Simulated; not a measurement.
Input and output of a self-consistent single point for NaBH₄ (P-42_1c, 12 atoms in the cell) (unnamed code).

Computed with HSE06, default PAW files made with PBE (plane waves; the unnamed code).

```xyz
12
Lattice="4.2105 0.0000 0.0000 0.0000 4.2105 0.0000 0.0000 0.0000 5.7095" Properties=species:S:1:pos:R:3 pbc="T T T"
Na     2.1052     2.1052     2.8548
Na     0.0000     0.0000     0.0000
B      2.1052     2.1052     0.0000
B      0.0000     0.0000     2.8548
H      4.1743     0.9819     2.1655
H      0.9819     0.0361     3.5440
H      0.0361     3.2285     2.1655
H      3.2285     4.1743     3.5440
H      2.0691     1.1233     0.6893
H      3.0872     2.0691     5.0203
H      2.1414     3.0872     0.6893
H      1.1233     2.1414     5.0203
```

Reference input (self-consistent single point, DFT, HSE06, plane waves, default PAW files made with PBE): basis.ecutwfc = 420 eV; kpoints.mp_grid.grid = 5 5 3; hamiltonian.xc = hse06; hamiltonian.pseudopotentials = {kind: paw} (the program's default PAW files); scf.occupations.method = fixed. This run's input differs from it in these lines:

Input for the unnamed code:
```diff
@@ -19,3 +19,3 @@
 basis:
-  ecutwfc: 420.0 eV
+  ecutwfc: 250.0 eV
 kpoints:
```

Output (repeated stretches shortened):

```
   [... inner SCF lines left out ...]
SCF 1 stopped early in 3 iterations: F = -3413.687899 eV  dr2 = 3.24e-4
Functional: x = pbe(κ = 0.804, μ = 0.2195149727645171) + 0.25 (exact − pbe) at short range (hse, ω = 0.20786987370883472 Å⁻¹), c = pbe(β = 0.06672455060314922); HSE06 as pw.x's `hse` composes it (authors' and Libxc's form: `xc: wpbeh`)
Exchange kernel: α = 0.2500, screened, ω = 0.2079 Å⁻¹, Wigner–Seitz truncation, v(0) = 1043.9749 eV·Å³, q-mesh 5×5×3, nearest image of the exchange supercell L = 17.13 Å, pair-density grid 18×18×24, without the augmentation charges, whose exchange [...]
SCF 2 stopped early in 6 iterations: F = -3414.786477 eV  dr2 = 5.34e-7
hybrid outer 1: dexx = +4.147e-3 eV, tail = 8.83e-6 eV
Exchange kernel: α = 0.2500, screened, ω = 0.2079 Å⁻¹, Wigner–Seitz truncation, v(0) = 1043.9749 eV·Å³, q-mesh 5×5×3, nearest image of the exchange supercell L = 17.13 Å, pair-density grid 18×18×24, without the augmentation charges, whose exchange [...]
SCF 3 converged in 3 iterations: F = -3414.786463 eV  dr2 = 3.87e-9
hybrid outer 2: dexx = +1.198e-7 eV, tail = 1.35e-8 eV, Δε = 2.17e-3 eV (about 9.19e-5 eV left of the loop's levels), ΔF = 1.16e-3 eV/Å (tail 1.54e-4)
hybrid SCF converged: 2 outer / 9 inner (+3 warm-up), last move |dexx| = 1.20e-7 eV, tail = 1.35e-8 eV
Stability not checked (fock_operator)
Free energy (F): -3414.786463 eV
Frozen-core exchange: fock
Internal energy: -3414.786463 eV  (E = F + TS)
E sigma→0 (E₀):  -3414.786463 eV
Fermi energy:    -1.428008 eV
--- Forces (eV/Å), atoms counted from 1 ---
  atom   1  Na     0.00000000    -0.00000000    -0.00000000
  atom   2  Na     0.00000000     0.00000000     0.00000000
  atom   3  B      0.00000000     0.00000000     0.00000000
  atom   4  B      0.00000000    -0.00000000    -0.00000000
   [... lines left out ...]
  atom  12  H     -0.44823827     0.00911760    -0.30230649
--- Stress (GPa, compression-positive) ---
        4.292544       0.000000       0.000000
        0.000000       4.292544       0.000000
        0.000000      -0.000000       4.284695
  P = ⅓ Tr σ = 4.2899 GPa (42.899 kbar)
  The stress holds the Pulay correction. Without it, at fixed plane waves, as pw.x and ABINIT print it: P = -9.6387 GPa
```

The run converged, with 12 iterations in all over 3 SCF loops. Against the reference run the free energy rises by 141 meV/atom, the pressure goes from 3.50 to 4.29 GPa, the largest force goes from 0.352 to 0.541 eV/Å and the gap on the mesh goes from 7.785 to 7.739 eV.

The starting cell comes from a database of computed structures (which also holds hypothetical and non-ambient phases and stackings), without a prior relaxation at this level. Its lattice was rescaled by a random factor within 2.5 % of one. The unnamed code's pressure includes its estimate of the finite-basis (Pulay) stress. Without the estimate this run gives -9.64 GPa. The cutoff lies below the one recommended for these files.

Cost on one core of a shared machine: roughly 40 s.
